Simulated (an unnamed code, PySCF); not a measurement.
Gas-phase reaction (SMILES): C[Si](F)(F)F [trifluoro(methyl)silane] → F[Si](F)F + [CH3] (CH3); the C-Si bond at the site shown breaks (other sites are not compared here).

Geometries: B3LYP-D3(BJ)/def2-TZVP minima from the unnamed code. Valence correlation only, unless marked. UHF or UKS for open shells. No spin-orbit coupling. Non-relativistic. CBS marks a two-point X^-3 extrapolation of the correlation energy; Hartree-Fock from the larger set. The bracket is a focal-point correction in the basis named. Thermal terms are rigid-rotor harmonic-oscillator values from B3LYP-D3(BJ) frequencies (unnamed code or PySCF) at 298.15 K and 1 atm. 1 Eh = 627.5095 kcal/mol.

```
species       E, RI-MP2/CBS(cc-pV(T+d)Z,cc-pV(Q+d)Z)+[CCSD(T)-MP2]/cc-pV(T+d)Z (unnamed code) (Eh)  E, PBE/def2-TZVPD (unnamed code) (Eh)  H - E (Eh)
------------  ------------------------------------------------------------------------------  -------------------------------  ----------
C[Si](F)(F)F                                                                      -628.53961                       -628.83414     0.05319
F[Si](F)F                                                                         -588.58733                       -588.88661     0.01349
[CH3] (CH3)                                                                        -39.78133                        -39.78820     0.03371
```

Question: Work out ΔE and ΔH at 298.15 K at the first level, then ΔH at the second.

Answer: 
1. ΔE = [(-588.58733) + (-39.78133)] - [(-628.53961)] = 0.17095 Eh = 107.3 kcal/mol at RI-MP2/CBS(cc-pV(T+d)Z,cc-pV(Q+d)Z)+[CCSD(T)-MP2]/cc-pV(T+d)Z.
2. The terms H - E add up to -0.00599 Eh, so ΔH = (0.17095 + (-0.00599))×627.5095 = 103.5 kcal/mol.
3. At PBE/def2-TZVPD the same steps give ΔE = 100.0 and ΔH = 96.2 kcal/mol, a shift of -7.3 from the first level.
4. These values are not checked against measurement here, since the tables used lack a sound gas-phase enthalpy of formation for at least one species.
